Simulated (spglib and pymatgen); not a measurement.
Re3Br8Cl: monoclinic, a = 16.7606 Å, b = 10.7701 Å, c = 9.8783 Å, α = 90.00°, β = 119.74°, γ = 90.00°.

### Question
Give the spacings of the planes (1 -2 2) and (-2 3 0) and the angle between them.

### Answer
d(1 -2 2) = 3.022 Å, d(-2 3 0) = 3.220 Å, angle between normals 138.6°; both lie in the zone [-6 -4 -1].

### Question
Give the spacings of the planes (0 3 -1) and (3 3 -1) and the angle between them.

### Answer
d(0 3 -1) = 3.312 Å, d(3 3 -1) = 3.017 Å, angle between normals 37.6°; both lie in the zone [0 -1 -3].

### Question
Compute d for (2 -1 0) and (0 -1 2) and their interplanar angle.

### Answer
d(2 -1 0) = 6.029 Å, d(0 -1 2) = 3.984 Å, angle between normals 53.9°; both lie in the zone [-1 -2 -1].

The structure is the DFT-relaxed one (GGA, GGA+U or r2SCAN) of Materials Project entry mp-1219236. By spglib and pymatgen, symprec 0.01 Å.
